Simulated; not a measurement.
# Li on Re(0001): change of the work function, part 2 of 2

Wanted: Δφ(θ) for Li/Re(0001), starting from the hcp site.

Plane-wave DFT, PBE, built-in PAW (the session's first sound run).

So far, work function, upper face (eV): step 2 (the clean slab) 4.98; step 3 (17 atoms, coverage 0.25 ML, cell 2x2) 2.19; step 4 (18 atoms, coverage 0.5 ML, cell 2x2) 2.38; step 5 (5 atoms, coverage 1 ML, cell 1x1) 3.81.

## 7. The slab at 0.25 ML, atoms frozen

This step: plane-wave DFT, PBE, built-in PAW.

System of this step: Li/Re(0001). The cell holds 17 atoms: 16 Re and 1 Li. Its edges and angles: a = 5.520 Å, b = 5.520 Å, c = 27.125 Å, α = 90.0°, β = 90.0°, γ = 60.0°. Vacuum lies along c.

To see where the charge goes, the covered slab, the bare substrate and the adsorbate layer are each run at the same frozen positions and on the same grid.

Input file input.yaml:

```yaml
crystal:
  lattice:
    - [5.5199999999, 0.0, 0.0]
    - [2.76, 4.7804602288, 0.0]
    - [0.0, 0.0, 27.1252563103]
  atoms:
    - { symbol: Re, position: [0.3333333333, 0.3333333333, 0.3317940998] }
    - { symbol: Re, position: [0.0, 0.0, 0.4139573788] }
    - { symbol: Re, position: [0.3333333333, 0.3333333333, 0.4998693126] }
    - { symbol: Re, position: [0.0, 0.0, 0.5790781701] }
    - { symbol: Re, position: [0.3333333333, 0.8333333333, 0.3317940998] }
    - { symbol: Re, position: [0.0, 0.5, 0.4139573788] }
    - { symbol: Re, position: [0.3325672405, 0.8337163798, 0.4996936684] }
    - { symbol: Re, position: [-0.0033489939, 0.5016744969, 0.5775633584] }
    - { symbol: Re, position: [0.8333333333, 0.3333333333, 0.3317940998] }
    - { symbol: Re, position: [0.5, 0.0, 0.4139573788] }
    - { symbol: Re, position: [0.8337163798, 0.3325672405, 0.4996936684] }
    - { symbol: Re, position: [0.5016744969, -0.0033489939, 0.5775633584] }
    - { symbol: Re, position: [0.8333333333, 0.8333333333, 0.3317940998] }
    - { symbol: Re, position: [0.5, 0.5, 0.4139573788] }
    - { symbol: Re, position: [0.8337163798, 0.8337163798, 0.4996936684] }
    - { symbol: Re, position: [0.5016744969, 0.5016744969, 0.5775633584] }
    - { symbol: Li, position: [0.3333333333, 0.3333333333, 0.661439139] }
kpoints:
  mp_grid: { grid: [6, 6, 1] }
hamiltonian:
  xc: pbe
scf:
  occupations: { method: fermi_dirac, width: 0.1 }
  convergence: { dr2_threshold: 1.0e-08 }
efield:
  axis: 3
  dipole_correction: true
  ramp_position: 0.97
  ramp_width: 0.06
output:
  write_potential: true
  write_density: true
  volumetric_format: npy
```

Launch:

```sh
> dft run input.yaml --threads 4 --pin off --max-ram 6144MiB --backend cpu --events-out ev --progress --plain --runs-dir out
```

The job ended after 32 s (4 threads of Arm Neoverse V1, shared host; peak memory 2.4 GiB).

Numbers from this step:

- energy at zero smearing: -174085.8160 eV
- work function, upper face: 2.198 eV
- work function, lower face: 5.087 eV
- dipole along the normal: 0.4213 e·Å
- step between the vacuum levels: -2.889 eV

The work function of the upper face is 2.20 eV.

## 8. The substrate of the 0.25 ML cell alone

System of this step: Li/Re(0001), substrate alone, atoms held. The cell holds 16 atoms: 16 Re. Its edges and angles: a = 5.520 Å, b = 5.520 Å, c = 27.125 Å, α = 90.0°, β = 90.0°, γ = 60.0°. Vacuum lies along c.

The second part, atoms unmoved.

input.yaml: that of step 7 with these lines changed.

```diff
@@ -22,3 +22,2 @@
     - { symbol: Re, position: [0.5016744969, 0.5016744969, 0.5775633584] }
-    - { symbol: Li, position: [0.3333333333, 0.3333333333, 0.661439139] }
 kpoints:
```

Run time: 30 s. Hardware: 4 threads; peak memory 2.3 GiB; 2 min of CPU time.

This step gave:

| Property | Result |
| --- | --- |
| energy at zero smearing | -173880.3582 eV |
| work function, upper face | 4.990 eV |
| work function, lower face | 5.128 eV |
| dipole along the normal | 0.02019 e·Å |
| step between the vacuum levels | -0.1385 eV |

The work function of the upper face is 4.99 eV.

## 9. The adsorbate layer of the 0.25 ML cell alone

System of this step: Li/Re(0001), adsorbate layer alone, atoms held. The cell holds 1 atom: 1 Li. Cell: a = 5.520 Å, b = 5.520 Å, c = 27.125 Å, α = 90.0°, β = 90.0°, γ = 60.0°. Vacuum lies along c.

The third part; a free layer of atoms may carry a moment, so spin is on.

input.yaml, the sections that differ from step 8:

```yaml
crystal:
  lattice:
    - [5.5199999999, 0.0, 0.0]
    - [2.76, 4.7804602288, 0.0]
    - [0.0, 0.0, 27.1252563103]
  atoms:
    - { symbol: Li, position: [0.3333333333, 0.3333333333, 0.661439139], spin: 1.0 }
magnetization:
  spin_polarized: true
# kpoints, hamiltonian, scf, efield, output: as in step 8
```

Elapsed: 4.1 s, on 4 threads; peak memory 0.73 GiB; 15 s of CPU time.

This step gave:

```yaml
energy_at_zero_smearing: -203.2489 eV
work_function_upper_face: 3.018 eV
dipole_along_the_normal: 2.66e-6 e·Å
```

At this spacing and smearing the free layer keeps no moment.

## 10. Density difference at 0.25 ML

This step: plane-wave DFT, PBE, built-in PAW; density difference on adsorption.

The densities of the parts are taken from that of the whole and averaged over planes; the first moment of what is left gives the step in the potential.

Numbers from this step:

| Item | Value |
| --- | --- |
| largest charge moved | 0.009234 e/Å² |
| potential step from the moved charge | -2.750 eV |

The electron density difference oscillates, so the rows of the table below give means over windows of 1 Å about each position, cut where the curve ends. Its maxima inside the range that stand out by 2 % of the span (Å: e/Å³): 8.5: 3.7e-4, 12.6: 2.7e-4, 13.7: 0.00104, 14.8: -2.6e-4, 15.7: 1.2e-4, 17.0: 0.0143. Its minima: 11.9: -2.8e-4, 13.1: -5.5e-4, 14.3: -7.5e-4, 15.4: -0.00247, 16.1: -0.00777, 18.8: -0.00566.

Planar mean, whole system less its parts. Table of electron density difference by z; means over each step:

z (Å), electron density difference (e/Å³) and a bar from the least value:
```
        4     0.0000 #########
        5     0.0000 #########
        6     0.0000 #########
        7    -0.0001 #########
        8     0.0000 #########
        9     0.0001 #########
       10     0.0000 #########
       11     0.0000 #########
       12     0.0000 #########
       13     0.0000 #########
       14     0.0000 #########
       15    -0.0011 #######
       16    -0.0026 #####
       17     0.0114 ##############################
       18     0.0003 ##########
       19    -0.0051 
       20    -0.0023 #####
       21    -0.0005 ########
       22    -0.0001 #########
       23     0.0000 #########
       24     0.0000 #########
       25     0.0000 #########
```

Planar mean, whole system less its parts. The electrons moved below z by z:

z (Å), electrons moved below z (e/Å²) and a bar from the least value:
```
        5    0.00000 #######
        6   -0.00001 #######
        7   -0.00005 ######
        8   -0.00016 ######
        9   -0.00002 #######
       10    0.00002 #######
       11    0.00004 #######
       12   -0.00005 ######
       13    0.00002 #######
       14    0.00026 #######
       15   -0.00030 ######
       16   -0.00258 
       17    0.00288 ##############
       18    0.00919 ##############################
       19    0.00497 ###################
       20    0.00128 ##########
       21    0.00024 #######
       22    0.00004 #######
       23    0.00001 #######
       24    0.00000 #######
       25    0.00000 #######
```

## 11. A changed input

This step: plane-wave DFT, PBE, built-in PAW, but for the change named below.

System of this step: Li/Re(0001). The cell holds 5 atoms: 4 Re and 1 Li. Cell: a = 2.760 Å, b = 2.760 Å, c = 27.125 Å, α = 90.0°, β = 90.0°, γ = 60.0°. Vacuum lies along c.

A run with a changed input: it repeats the earlier run at 1 ML with basis.ecutwfc to 40.4 Ry, hamiltonian.pseudopotentials to kind: paw_fr and magnetization to noncollinear: true, spin_orbit: true.

Input file input.yaml:

```yaml
crystal:
  lattice:
    - [2.76, 0.0, 0.0]
    - [1.38, 2.3902301144, 0.0]
    - [0.0, 0.0, 27.1252563103]
  atoms:
    - { symbol: Re, position: [0.6666666667, 0.6666666667, 0.3317940998] }
    - { symbol: Re, position: [0.0, 0.0, 0.4139573788] }
    - { symbol: Re, position: [0.6666666667, 0.6666666667, 0.4996401254] }
    - { symbol: Re, position: [0.0, 0.0, 0.5775816992] }
    - { symbol: Li, position: [0.6666666667, 0.6666666667, 0.6682059002] }
kpoints:
  mp_grid: { grid: [12, 12, 1] }
hamiltonian:
  xc: pbe
  pseudopotentials: { kind: paw_fr }
scf:
  occupations: { method: fermi_dirac, width: 0.1 }
  convergence: { dr2_threshold: 1.0e-08 }
efield:
  axis: 3
  dipole_correction: true
  ramp_position: 0.97
  ramp_width: 0.06
relax:
  f_tol: 0.02
  max_steps: 60
  constraints: [{ sites: [0, 1] }]
output:
  bader: true
  write_potential: true
  write_density: true
  volumetric_format: npy
basis:
  ecutwfc: "40.4 Ry"
magnetization:
  noncollinear: true
  spin_orbit: true
```

It took 3.1 min on 4 threads; peak memory 1.9 GiB.

The steps of the relaxation:

```csv
step,energy less that of the first step (eV),largest force component (eV/Å)
1,0.0000,0.5601
2,0.0067,0.7670
3,-0.0244,0.0491
4,-0.0245,0.0657
5,-0.0254,0.0032
```

Relaxation step 2 was tried and not accepted.

Forces are held to the 6 operations that the run works with; a distortion that breaks them can't arise in this run.

The atoms that moved most (Å):

```csv
atom,dx,dy,dz,length
Li5,0.000,0.000,-0.131,0.131
Re4,0.000,0.000,0.015,0.015
Re3,0.000,0.000,-0.012,0.012
```

Final coordinates:

```xyz
5
Lattice="2.7600 0.0000 0.0000 1.3800 2.3902 0.0000 0.0000 0.0000 27.1253" Properties=species:S:1:pos:R:3
Re    2.7600    1.5935    9.0000
Re    0.0000    0.0000   11.2287
Re    2.7600    1.5935   13.5413
Re    0.0000    0.0000   15.6823
Li    2.7600    1.5935   17.9945
```

Numbers from this step:

| Item | Value |
| --- | --- |
| energy at zero smearing | -43782.8326 eV |
| work function, upper face | 3.803 eV |
| work function, lower face | 5.118 eV |
| dipole along the normal | 0.04794 e·Å |
| step between the vacuum levels | -1.315 eV |

```csv
quantity,this run,earlier run,difference
"work function, upper face (eV)",3.803,3.809,-0.0060
"work function, lower face (eV)",5.118,5.079,0.039
dipole along the normal (e·Å),0.04794,0.04630,0.0016
```

What moves beyond 0.01 in its unit (for the dipole 0.5 % and 5e-5 e·Å): dipole along the normal (+0.00164 e·Å) and work function, lower face (+0.0389 eV).

## 12. Varying the input

This step: plane-wave DFT, PBE, built-in PAW.

System of this step: Re(0001). The cell holds 4 atoms: 4 Re. Its edges and angles: a = 2.760 Å, b = 2.760 Å, c = 24.686 Å, α = 90.0°, β = 90.0°, γ = 60.0°. Vacuum lies along c.

An input spoilt on purpose, to show how the run answers: it repeats the earlier run at 0 ML with efield.ramp_width from 0.06 to 0.9, and scf.max_iter set to 80.

Input file input.yaml:

```yaml
crystal:
  lattice:
    - [2.76, 0.0, 0.0]
    - [1.38, 2.3902301144, 0.0]
    - [0.0, 0.0, 24.6861]
  atoms:
    - { symbol: Re, position: [0.6666666667, 0.6666666667, 0.3645776368] }
    - { symbol: Re, position: [0.0, 0.0, 0.4548592123] }
    - { symbol: Re, position: [0.6666666667, 0.6666666667, 0.5451407877] }
    - { symbol: Re, position: [0.0, 0.0, 0.6354223632] }
kpoints:
  mp_grid: { grid: [12, 12, 1] }
hamiltonian:
  xc: pbe
scf:
  occupations: { method: fermi_dirac, width: 0.1 }
  convergence: { dr2_threshold: 1.0e-08 }
  max_iter: 80
efield:
  axis: 3
  dipole_correction: true
  ramp_position: 0.97
  ramp_width: 0.9
relax:
  f_tol: 0.02
  max_steps: 60
  constraints: [{ sites: [0, 1] }]
output:
  write_potential: true
  write_density: true
  volumetric_format: npy
```

Elapsed: 0.16 s, on 4 threads; peak memory 0.26 GiB.

The run ended with an error.

The program's message: “Error: efield: ion 0 (Re) at fractional coordinate 0.3646 along the field axis lies inside the sawtooth ramp with 2 of the planes that the density is read on at each end, [0.9589, 0.8811] — the ramp m …”

The fault put into the input: a ramp so wide that it reaches the atoms.

## 13. What came out

```json
{
 "work function of the clean face": "4.98 eV",
 "work function at 0.25 ML": "2.19 eV",
 "work function at 0.5 ML": "2.38 eV",
 "work function at 1 ML": "3.81 eV",
 "dipole per adsorbate at 0.25 ML, positive end outwards": "1.92 D",
 "step of the potential from the moved charge at 0.25 ML, upper less lower side, atoms held": "-2.75 eV"
}
```

In words: Li lowers the work function of Re(0001) at the lowest coverage, by 2.79 eV: the adsorbate layer has its positive end outwards. The dipole per adsorbate falls from 1.92 to 0.20 D as the layer fills. Neighbouring dipoles depolarise each other, and heights and bonding change with coverage too. The slab has 4 layers, at the tabulated experimental lattice constant, one starting site was run, and quantum-size effects of a slab this thin can reach one or two tenths of an eV. Spin-orbit coupling enters in a check alone.

[Logs are printed without paths, hosts, clocks, repeated set-up lines and the standing remarks that a program may print on its own settings, such as how far it seeks lower states.]

[Hosts, paths, dates, database ids (printed as entryN), source tags and the programs' standing remarks are cut or masked in the printed files.]

[Maps of the electrostatic potential energy from the program leave out the sawtooth potential of an applied field or a dipole correction, so their vacuum need not be flat; planar profiles and work functions include it.]
